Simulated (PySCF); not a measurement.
Gas-phase reaction: 2 GaBr + 6 F ⇌ Ga2F6 + Br2

Computed with PySCF and rigid-rotor harmonic-oscillator thermochemistry at 1 bar. † marks an energy on the PBE0/def2-TZVP geometry and frequencies. MP2 and CCSD(T) freeze the core. Open shells (unrestricted): F (multiplicity 2, electronic degeneracy 6); the rest are closed-shell singlets. Spin-orbit splitting is ignored; it lowers the true energy and changes the entropy of F. Br, Ga: all electrons, no relativistic terms. Ga2F6: computed as isolated molecules; such fragments, hydroxides, amides, oligomers or adducts are transient or little studied in the gas. MP2 isn't extrapolated to the basis-set limit; its ΔH°(298 K) is -2425.8 kJ in def2-SVP and -2507.0 kJ in def2-TZVPP. CCSD(T) isn't extrapolated to the basis-set limit. The harmonic model lacks anharmonicity and excited electronic states, which grow with temperature; levels with a mode under 35 cm⁻¹ are left out. Soft modes under 120 cm⁻¹ make the harmonic entropy rough for Ga2F6.

```csv
level,"ΔE electronic, kJ","ΔH°(298 K), kJ","ΔS°(298 K), J/K","ΔG°(2500 K), kJ"
CCSD(T)/def2-SVP†,-2264,-2244,-793,-285
M06-2X/def2-TZVP†,-2411,-2391,-793,-432
MP2/def2-SVP†,-2446,-2426,-793,-467
PBE0/def2-QZVP†,-2295,-2275,-793,-316
PBE0/def2-SVP†,-2312,-2292,-793,-333
ωB97M-V/def2-TZVP†,-2335,-2315,-793,-356
```
ΔH° is lowest at MP2/def2-SVP† and highest at CCSD(T)/def2-SVP†. No reference value is set beside these.
